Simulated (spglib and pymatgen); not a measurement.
Ho(CrGe)6: hexagonal, a = 5.0634 Å, b = 5.0634 Å, c = 8.2552 Å, α = 90.00°, β = 90.00°, γ = 120.00°.

### Question
Compute d for (3 -2 3) and (103) and their interplanar angle.

### Answer
d(3 -2 3) = 1.420 Å, d(103) = 2.331 Å, angle between normals 38.6°; both lie in the zone [-3 -3 1].

### Question
Give the spacings of the planes (2 -1 0) and (-1 -1 2) and the angle between them.

### Answer
d(2 -1 0) = 2.532 Å, d(-1 -1 2) = 2.158 Å, angle between normals 115.2°; both lie in the zone [-2 -4 -3].

### Question
Compute d for (231) and (-1 2 3) and their interplanar angle.

### Answer
d(231) = 0.999 Å, d(-1 2 3) = 1.863 Å, angle between normals 58.8°; both lie in the zone [1 -1 1].

Structure: Materials Project mp-9441, relaxed with DFT. Analysis: spglib and pymatgen, 0.01 Å.
